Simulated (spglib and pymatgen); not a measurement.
A powder of Y$_{2}$InGe$_{2}$ is tetragonal.

Simulated powder pattern, Co Kα, λ = 1.79026 Å (kinematic, ideal powder, no thermal factors, no anomalous dispersion; the 18 strongest lines at most, above 1 %, up to 2θ = 90°):

| 2θ (°) | I/Imax (%) |
|---|---|
| 31.83 | 9.0 |
| 37.67 | 64 |
| 39.82 | 17 |
| 40.31 | 100 |
| 44.76 | 49 |
| 50.93 | 24 |
| 51.46 | 10 |
| 51.86 | 12 |
| 59.53 | 8.8 |
| 65.50 | 10 |
| 66.52 | 7.7 |
| 67.32 | 10 |
| 70.10 | 26 |
| 75.32 | 6.7 |
| 81.16 | 18 |
| 82.10 | 7.2 |
| 86.18 | 7.2 |
| 88.67 | 11 |

Task: Index the lines and give the lattice centring and cell parameters.

Result: Centring P, a = b = 7.434 Å, c = 4.164 Å, α = β = γ = 90.00°. Lines: 31.83° (111), 37.67° (201), 39.82° (220), 40.31° (211), 44.76° (310), 50.93° (002), 51.46° (320), 51.86° (311), 59.53° (410), 65.50° (411), 66.52° (222), 67.32° (331), 70.10° (312), 75.32° (322), 81.16° (511), 82.10° (412), 86.18° (521), 88.67° (213). The structure behind the pattern has space group P4/mbm (No. 127); the lines alone need not fix it.

The structure is the DFT-relaxed one (GGA, GGA+U or r2SCAN) of Materials Project entry mp-1206898. By spglib and pymatgen, symprec 0.01 Å.
